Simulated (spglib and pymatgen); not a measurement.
YWN3 in Cmcm

Space group Cmcm (No. 63); a = 3.463 Å, b = 13.252 Å, c = 6.071 Å, α = β = γ = 90.00°

```
atom  site  symmetry       x       y       z
----  ----  --------  ------  ------  ------
Y       4c       m2m  0.0000  0.3147  0.2500
W       4c       m2m  0.0000  0.0707  0.2500
N       8f       m..  0.0000  0.1600  0.0180
N       4c       m2m  0.0000  0.5032  0.2500
```

The cell is strained by +3 % along [111]; perpendicular directions and fractional coordinates are kept.

### Question
Give the symmetry of the changed crystal and its independent sites.

### Answer
Triclinic, point group -1 (order 2, from 8), Pearson symbol aP10. (No energy is implied.) Sites in one of the equivalent settings:

Space group P-1 (No. 2); a = 3.469 Å, b = 6.101 Å, c = 6.980 Å, α = 91.10°, β = 103.69°, γ = 90.32°

| atom | site | symmetry | x | y | z |
|---|---|---|---|---|---|
| Y | 2i | 1 | 0.6853 | 0.2500 | 0.3705 |
| W | 2i | 1 | 0.0707 | 0.7500 | 0.1414 |
| N | 2i | 1 | 0.1600 | 0.9820 | 0.3201 |
| N | 2i | 1 | 0.1600 | 0.5180 | 0.3201 |
| N | 2i | 1 | 0.5032 | 0.7500 | 0.0065 |

Coordinates from mp-989609 of the Materials Project (computed, not measured). By spglib and pymatgen, symprec 0.01 Å.
